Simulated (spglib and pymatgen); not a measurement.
Na$_{2}$Li(NiO$_{2}$)$_{3}$: triclinic, a = 3.0223 Å, b = 6.2028 Å, c = 6.7388 Å, α = 72.30°, β = 77.83°, γ = 86.50°.

Q: Compute d for (3 -2 2) and (213) and their interplanar angle.

A: d(3 -2 2) = 0.921 Å, d(213) = 1.365 Å, angle between normals 32.3°; both lie in the zone [-8 -5 7].

Q: Give the spacings of the planes (102) and (-1 1 3) and the angle between them.

A: d(102) = 2.410 Å, d(-1 1 3) = 1.606 Å, angle between normals 87.7°; both lie in the zone [-2 -5 1].

Q: Compute d for (3 2 -2) and (0 -2 3) and their interplanar angle.

A: d(3 2 -2) = 0.832 Å, d(0 -2 3) = 1.510 Å, angle between normals 124.1°; both lie in the zone [2 -9 -6].

Coordinates from mp-1290445 of the Materials Project (computed, not measured). By spglib and pymatgen, symprec 0.01 Å.
